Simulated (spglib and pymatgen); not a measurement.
NaCuSO$_{4}$F in C2/c

Space group C2/c (No. 15); a = 7.194 Å, b = 8.572 Å, c = 6.955 Å, α = 90.00°, β = 109.50°, γ = 90.00°

```
atom  site  symmetry       x       y       z
----  ----  --------  ------  ------  ------
Na      4e         2  0.0000  0.6503  0.2500
Cu      4a        -1  0.0000  0.0000  0.0000
S       4e         2  0.0000  0.3035  0.2500
O       8f         1  0.1021  0.2006  0.1386
O       8f         1  0.1479  0.4022  0.3975
F       4e         2  0.0000  0.0933  0.7500
```

Q: How many optical modes are there at Γ, of which symmetry, and which show in IR and Raman spectra?

A: Point group 2/m, 16 atoms in the primitive cell, 48 modes. Γ = 9Ag + 12Bg + 12Au + 15Bu. Acoustic: Au + 2Bu. IR active: 11Au + 13Bu. Raman active: 9Ag + 12Bg. Silent: none. (Labels as in phonopy's character tables, standard setting.)

The structure is the DFT-relaxed one (GGA, GGA+U or r2SCAN) of Materials Project entry mp-1189612. Worked out with spglib and pymatgen to 0.01 Å.
